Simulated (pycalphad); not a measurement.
Computed with pycalphad from the COST 507 light-alloy database (1999), at 1 atm. These are 1990s assessments: newer ones move some temperatures and phases. Amounts are mole fractions of atoms. Diffusion is slow at the low end, where real alloys seldom reach equilibrium.

**Question.** Give the equilibrium state of Cu-34.82Cr (wt.%) at 700 K.

**Answer.** FCC_A1, fraction 0.605, with <0.01 Cr wt.%; BCC_A2, fraction 0.395, with >99.99 Cr wt.%.

**Question.** Give the equilibrium state of Cu-34.82Cr (wt.%) at 1700 K.

**Answer.** LIQUID, fraction 0.688, with 10.1 Cr wt.%; BCC_A2, fraction 0.312, with >99.99 Cr wt.%.

FCC_A1 is fcc; BCC_A2 is bcc.
